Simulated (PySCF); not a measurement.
Gas-phase reaction: 2 Ga(CH₃)₃ + 3 H → 2 GaH₃ + 3 C₂H₅

Energies from PySCF, thermal terms from the rigid-rotor harmonic-oscillator model, ideal gas at 1 bar. S°(298 K) at PBE0/def2-TZVP differs from the NASA 1993 table for C₂H₅ (+9 J/mol/K); whether the harmonic model or the table's entry is off was not settled. † marks an energy on the PBE0/def2-TZVP geometry and frequencies; other levels use their own. 6-31G* has spherical d functions here. Open shells (unrestricted): H (multiplicity 2), C₂H₅ (multiplicity 2); the rest are closed-shell singlets. B3LYP is the form with VWN-RPA correlation. Ga: all electrons, no relativistic terms. Methyl groups turn as free rotors in Ga(CH₃)₃. GaH₃: computed as isolated molecules; such fragments, hydroxides, amides, oligomers or adducts are transient or little studied in the gas. The harmonic model lacks anharmonicity and excited electronic states, which grow with temperature; levels with a mode under 35 cm⁻¹ are left out. Internal rotation in C₂H₅ is treated as a harmonic vibration of one conformer, which makes the entropy rough.

```tsv
level	ΔE electronic, kJ	ΔH°(298 K), kJ	ΔS°(298 K), J/K	ΔG°(800 K), kJ
B3LYP/6-31G*	-59	-58	148	-168
B3LYP/def2-TZVP†	-62	-56	149	-166
PBE/def2-SVP	9	12	146	-95
PBE0/def2-TZVP	3	8	149	-102
LDA/def2-TZVP†	63	69	149	-41
```
ΔH° is lowest at B3LYP/6-31G* and highest at LDA/def2-TZVP†. No reference value is set beside these.
